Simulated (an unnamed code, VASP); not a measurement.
## Te2As2S in two plane-wave programs

One calculation is typed for both programs; each brings its own data sets. How far apart do they land? Of the first pair: The structure shown is the start of the unnamed-code relaxation below; VASP solves that cell, so the two are compared at the walk's first step.

Calculated with the unnamed code; plane waves, with VASP 6.6.1 beside it; PBE.

**1. The starting structure**

The cell holds 5 atoms: 2 Te, 2 As and 1 S. Its edges and angles: a = 3.984 Å, b = 3.984 Å, c = 37.312 Å, α = 90.0°, β = 90.0°, γ = 60.0°. Vacuum lies along c. The height across the vacuum is the one that the program set for its solve, not the one typed.

As a file:

```cif
data_structure
_symmetry_space_group_name_H-M 'P 1'
_symmetry_Int_Tables_number 1
_cell_length_a 3.9840
_cell_length_b 3.9840
_cell_length_c 37.3120
_cell_angle_alpha 90.000
_cell_angle_beta 90.000
_cell_angle_gamma 60.000
_cell_volume 512.87
loop_
_atom_site_label
_atom_site_type_symbol
_atom_site_fract_x
_atom_site_fract_y
_atom_site_fract_z
_atom_site_occupancy
Te1 Te 0.00000 0.00000 0.30530 1
Te2 Te 0.33333 0.33333 0.40304 1
As3 As 0.66667 0.66667 0.35921 1
As4 As 0.33333 0.33333 0.25426 1
S5 S 0.66667 0.66667 0.22197 1
```

**2. The unnamed code: relaxation, PBE**

The unnamed code runs on its default PAW (the set named soft_2) files.

The two programs are compared at the cell with which this relaxation starts, whose forces are those of its first step.

input.yaml

```yaml
crystal:
  lattice:
    - [3.98396313, 0.0, 0.0]
    - [1.99198156, 3.45021328, 0.0]
    - [0.0, 0.0, 23.32046543]
  atoms:
    - { symbol: Te, position: [0.0, 0.0, 0.48846571] }
    - { symbol: Te, position: [0.33333333, 0.33333333, 0.64485178] }
    - { symbol: As, position: [0.66666667, 0.66666667, 0.57472117] }
    - { symbol: As, position: [0.33333333, 0.33333333, 0.40680558] }
    - { symbol: S, position: [0.66666667, 0.66666667, 0.35514822] }
  periodic: [true, true, false]
kpoints:
  mp_grid: { grid: [8, 8, 1] }
scf:
  occupations: { method: fermi_dirac, width: 0.05 }
hamiltonian:
  xc: pbe
  pseudopotentials: { kind: paw }
output:
  forces: true
  stress: true
relax:
  f_tol: 0.02
  max_steps: 50
  cell: {}
```

Launch:

```
$ dft run input.yaml --threads 4 --pin off --max-ram 8192MiB --backend cpu --events-out ev --progress --plain --runs-dir out
```

Numbers of over 12 decimals in the logs are rounded to 6 here.

What it wrote:

```text
Warning: crystal.periodic: the lattice vector that does not repeat stood 0.000° off the slab's normal, 23.320 Å along it as the deck builds it. The run solves the slab on a vector along the normal, 37.312 Å long, with every atom where it was (on the deck's vector they left 16.56 Å outside them, and the widest stretch free of ions among them is 2.01 Å). A fractional position that the run reports is one of the run's ce [...]
crystal.periodic: the lattice vector that does not repeat stood 0.000° off the slab's normal, 23.320 Å along it as the deck builds it. The run solves the slab on a vector along the normal, 37.312 Å long, with every atom where it was (on the deck's vector they left 16.56 Å outside them, and the widest stretch free of ions among them is 2.01 Å). A fractional position that the run reports is one of the run's cell, which [...]
Engine: dft, x86_64-unknown-linux-gnu
Pseudopotentials: kind: paw
Pseudopotential: Te, paw, valence charge 16, recommended cutoff 420 eV (normal), Te.paw
Pseudopotential: As, paw, valence charge 15, recommended cutoff 420 eV (normal), As.paw
Pseudopotential: S, paw, valence charge 6, recommended cutoff 420 eV (normal), S.paw
Functional definition: PBE
  parameter kappa = 0.804
  parameter beta = 0.066725
  exchange = pbe_x(kappa = kappa, mu = beta*pi^2/3)
  correlation = pbe_c(beta = beta)
Crystal: 5 atoms, lattice volume = 512.874 Å³
Basis set: ecut = 420 eV, 10109 PW (Γ), exchange–correlation on 54×54×500 points (8 copies of the dense FFT grid, shifted against one another)
Bands: 41, of which v1, the nominal top of the filled ones, is band 34 counted from 1 (33 counted from 0)
Symmetry: 6 space group operations
Space group: P3m1 (ITA 156), of the structure as read, at distance tolerance 8.0e-5 Å
k-points: 10 of 64 (time reversal used)
Non-local potential: Te, projectors of the file, l = 0: 2, l = 1: 2, l = 2: 2, l = 3: 2
Non-local potential: As, projectors of the file, l = 0: 2, l = 1: 2, l = 2: 3, l = 3: 1
Non-local potential: S, projectors of the file, l = 0: 2, l = 1: 2, l = 2: 2
PAW form: soft (Blöchl's): semilocal exchange-correlation on the pseudo side does not see the compensation charge
PAW one-centre angular grid: Te, 590 points (default); XC on 64 Gauss nodes
PAW one-centre angular grid: As, 590 points (default); XC on 64 Gauss nodes
PAW one-centre angular grid: S, 110 points (default); XC on 64 Gauss nodes
Initial density: superposition of atomic densities (neutral atoms: chi_scale 0, normalization atom), corrected by the library's trained network
Initial wavefunctions: pseudopotential atomic-orbital guess
[...]
SCF iter   9: F=-24574.087623 eV  HF=-24574.087623 eV  |F-HF|=3.08e-8  |Δ(HF+E_count)|=   1.29e-7  Δρ=3.65e-6  dr2=4.20e-8  ethr=7.35e-10  ⟨swp⟩=6.4  Hψ=1714  notcnv=0
SCF 3 converged in 9 iterations: F = -24574.087623 eV  dr2 = 4.20e-8
relax step   3: F+E_penalty+E_count = -24574.08762345 eV  Δ(F+E_penalty+E_count) = -1.195e-2 eV  max|allowed force component| = 7.735e-2 eV/Å  Δτ_max = 0.0697 Å  P = -0.112 N/m  Ω = 500.583 Å³  energy of the carried Pulay correction = +3.991e-4 eV  fix = [c, alpha, beta]  reactions: c -0.000 N/m  (9 SCF iters, dr2 threshold 5.00e-7 eV, accepted)
[...]
relax step   4: F+E_penalty+E_count = -24574.08812182 eV  Δ(F+E_penalty+E_count) = -4.984e-4 eV  max|allowed force component| = 5.465e-3 eV/Å  Δτ_max = 0.0149 Å  P = -0.052 N/m  Ω = 501.294 Å³  energy of the carried Pulay correction = +3.758e-4 eV  fix = [c, alpha, beta]  reactions: c -0.000 N/m  (6 SCF iters, dr2 threshold 3.74e-7 eV, accepted)
[...]
relax step   5: F+E_penalty+E_count = -24574.08816032 eV  Δ(F+E_penalty+E_count) = -3.850e-5 eV  max|allowed force component| = 2.559e-3 eV/Å  Δτ_max = 0.0012 Å  P = -0.011 N/m  Ω = 500.881 Å³  energy of the carried Pulay correction = +3.893e-4 eV  fix = [c, alpha, beta]  reactions: c -0.000 N/m  (7 SCF iters, dr2 threshold 2.36e-9 eV, accepted)
[...]
relax step   6: F+E_penalty+E_count = -24574.08778545 eV  Δ(F+E_penalty+E_count) = +3.749e-4 eV  max|allowed force component| = 2.554e-3 eV/Å  Δτ_max = 0.0000 Å  P = -0.012 N/m  Ω = 500.881 Å³  fix = [c, alpha, beta]  reactions: c -0.000 N/m  stress off target by 1.16e-2 N/m on what of the cell is left free  SCF on the basis re-selected at this cell (its energy is not comparable with the rows above)  (9 SCF iters)
basis re-selected at this cell: Δ(F+E_penalty+E_count) = +3.749e-4 eV, ΔP = -0.000 N/m vs the last step (what re-selecting the basis moved, of the pressure what is left beyond the Pulay correction that the steps carried, after the strain that the cell walked since its last selection, with what the two solves' SCF thresholds leave and, on support functions, any second-order correction that the steps lacked; it is no m [...]
SCF converged after 9 iterations
Free energy (F): -24574.087785 eV
Harris-Foulkes:  -24574.087785 eV  (|F-HF|=2.91e-11)
Internal energy: -24574.087718 eV  (E = F + TS)
E sigma→0 (E₀):  -24574.087752 eV
Entropy (-TS):   -0.000067 eV (-0.013 meV/atom)
Fermi energy:    -4.994239 eV
--- Per-component energies (eV) ---
  E_band       = -1973.524532
  E_kinetic    = 667.383813
  E_local      = -212877.516579  (includes V_loc(G=0)·N_el)
  E_nonlocal   = -1933.452804
  E_hartree    = 106459.110509
  E_xc         = -502.238073
  E_vxc        = -451.371858  (∫ρ·V_xc dr)
  E_paw        = -13592.668671  (= ΣΔE_a)
  E_vpaw       = -296.787172  (= ΣTr[D̂ρ^β])
  E_aug_tail   = -0.000358  (compensation charges beyond the density's cutoff)
  E_ewald      = 97205.294443
  E_smearing   = -0.000067  (= −TS)
  E_closure    = 0.000000  (closes the sum)
  Σ components = -24574.087785   (vs F -24574.087785, Δ=0.00e0)
--- Forces (eV/Å), atoms counted from 1 ---
  atom   1  Te    -0.00000000    -0.00000000    -0.00183798
  atom   2  Te     0.00000000     0.00000000    -0.00116828
  atom   3  As     0.00000000    -0.00000000     0.00160449
  atom   4  As     0.00000000     0.00000000     0.00255382
  atom   5  S     -0.00000000    -0.00000000    -0.00115301
  max |Σ_I F_I| component: 9.53e-7 eV/Å
--- 2D stress c σ (N/m, compression-positive) ---
       -0.011565       0.000000      -0.000000
        0.000000      -0.011565       0.000000
       -0.000000       0.000000      -0.000000
  P = ½ c Tr σ = -0.0116 N/m
--- Relaxed structure (5 steps of the walk, 5 accepted, 1 SCFs on fresh bases) ---
  F+E_penalty+E_count = -24574.08778545 eV   max|allowed force component| = 2.554e-3 eV/Å   (the final SCF, on the basis selected at the relaxed cell)
  cell:  # Å, volume = 500.8809 Å³
    - [3.937109, 2.852800916318858e-9, 0]
    - [1.968554, 3.409636, 0]
    - [0, 0, 37.312044]
  atoms:
    - { symbol: Te, position: [5.715741850176041e-19, -2.8578709215012677e-19, 0.306011] }
    - { symbol: Te, position: [0.333333, 0.333333, 0.402692] }
    - { symbol: As, position: [0.666667, 0.666667, 0.357911] }
    - { symbol: As, position: [0.333333, 0.333333, 0.254448] }
    - { symbol: S, position: [0.666667, 0.666667, 0.222713] }
```

Wall time 8.6 s (4 threads of AMD EPYC 9R45 (Zen 5), shared host); peak memory 0.98 GiB.

**3. VASP: single point, PBE, start cell, pair 1**

The same cell, functional, mesh and smearing now go to VASP, with its own data sets.

Lines of VASP's logs that name or quote its potential files are left out.

INCAR

```
SYSTEM = Te2As2S
PREC = Accurate
ENCUT = 400
EDIFF = 1E-06
NELM = 120
ISMEAR = -1
SIGMA = 0.05
LREAL = .FALSE.
ALGO = Normal
GGA = PE
NBANDS = 20
LORBIT = 11
LWAVE = .FALSE.
LCHARG = .FALSE.
ISIF = 2
LDIPOL = .TRUE.
IDIPOL = 3
DIPOL = 0.5 0.5 0.309
LVHAR = .TRUE.
LASPH = .TRUE.
GGA_COMPAT = .FALSE.
EFERMI = MIDGAP
NELMDL = -8
KPAR = 2
```

POSCAR

```
Te2As2S
1.0
    3.9839630000      0.0000000000      0.0000000000
    1.9919820000      3.4502130000      0.0000000000
    0.0000000000      0.0000000000     37.3120440000
Te As S
2 2 1
Direct
    0.0000000000      0.0000000000      0.3052968098
    0.3333334170      0.3333333333      0.4030399407
    0.6666665830      0.6666666667      0.3592074720
    0.3333334170      0.3333333333      0.2542582497
    0.6666665830      0.6666666667      0.2219718116
```

KPOINTS

```
Automatic mesh
0
Gamma
8 8 1
0 0 0
```

Potentials, in the order of the species: Te, As and S (PBE family, release 64).

Launch:

```
$ mpirun -np 2 vasp_std
```

What it wrote:

```text
[banner, memory and clock lines left out]
running    2 mpi-ranks, on    1 nodes
 distrk:  each k-point on    1 cores,    2 groups
 distr:  one band on    1 cores,    1 groups

 POSCAR found type information on POSCAR TeAsS
 POSCAR found :  3 types and       5 ions
 LDA part: xc-table for (Slater+PW92), standard interpolation
 POSCAR, INCAR and KPOINTS ok, starting setup
 FFT: planning ... GRIDC
 FFT: planning ... GRID_SOFT
 FFT: planning ... GRID
 WAVECAR not read
 entering main loop
       N       E                     dE             d eps       ncg     rms          rms(c)
DAV:   1     0.193408339980E+03    0.19341E+03   -0.73280E+03   400   0.787E+02
DAV:   2     0.731825997782E+01   -0.18609E+03   -0.18067E+03   652   0.154E+02
DAV:   3    -0.189018242122E+02   -0.26220E+02   -0.25826E+02   488   0.684E+01
DAV:   4    -0.199631228231E+02   -0.10613E+01   -0.10528E+01   572   0.166E+01
DAV:   5    -0.199873559960E+02   -0.24233E-01   -0.24213E-01   596   0.260E+00
DAV:   6    -0.199875386048E+02   -0.18261E-03   -0.18254E-03   596   0.224E-01
DAV:   7    -0.199875431908E+02   -0.45860E-05   -0.45860E-05   604   0.313E-02
DAV:   8    -0.199875432421E+02   -0.51226E-07   -0.50921E-07   484   0.350E-03    0.909E+00
DAV:   9    -0.202131548789E+02   -0.22561E+00   -0.93583E+00   572   0.137E+01    0.686E+00
DAV:  10    -0.211478302368E+02   -0.93468E+00   -0.27876E+01   568   0.212E+01    0.655E+00
DAV:  11    -0.196172541341E+02    0.15306E+01   -0.12167E+01   556   0.127E+01    0.172E+00
DAV:  12    -0.195715551957E+02    0.45699E-01   -0.39634E-01   440   0.302E+00    0.982E-01
DAV:  13    -0.195652989999E+02    0.62562E-02   -0.42455E-02   508   0.105E+00    0.858E-01
DAV:  14    -0.195625754238E+02    0.27236E-02   -0.47502E-03   484   0.348E-01    0.690E-01
[...]
DAV:  23    -0.195599600554E+02   -0.20538E-04   -0.33262E-06   440   0.741E-03    0.767E-03
DAV:  24    -0.195599741230E+02   -0.14068E-04   -0.22975E-06   424   0.643E-03    0.397E-03
DAV:  25    -0.195599814264E+02   -0.73034E-05   -0.13179E-06   404   0.495E-03    0.644E-03
DAV:  26    -0.195599841304E+02   -0.27040E-05   -0.19033E-07   288   0.251E-03    0.506E-03
DAV:  27    -0.195599872945E+02   -0.31641E-05   -0.24805E-07   308   0.227E-03    0.336E-03
DAV:  28    -0.195599893143E+02   -0.20198E-05   -0.13023E-07   288   0.161E-03    0.111E-03
DAV:  29    -0.195599904025E+02   -0.10882E-05   -0.39343E-08   244   0.909E-04    0.404E-04
DAV:  30    -0.195599909422E+02   -0.53967E-06   -0.18978E-08   248   0.570E-04
   1 F= -.19559991E+02 E0= -.19559959E+02  d E =-.647481E-04
```

(Continued in part 2 of 2.)

[Lines on the potential files, build, host, timing and source positions are cut from VASP's logs without a mark.]

[Logs are printed without paths, hosts, clocks, repeated set-up lines and the standing remarks that a program may print on its own settings, such as how far it seeks lower states.]

[Hosts, paths, dates, database ids (printed as entryN), source tags and the programs' standing remarks are cut or masked in the printed files.]

[VASP runs that did not converge can be left out without a line of their own.]
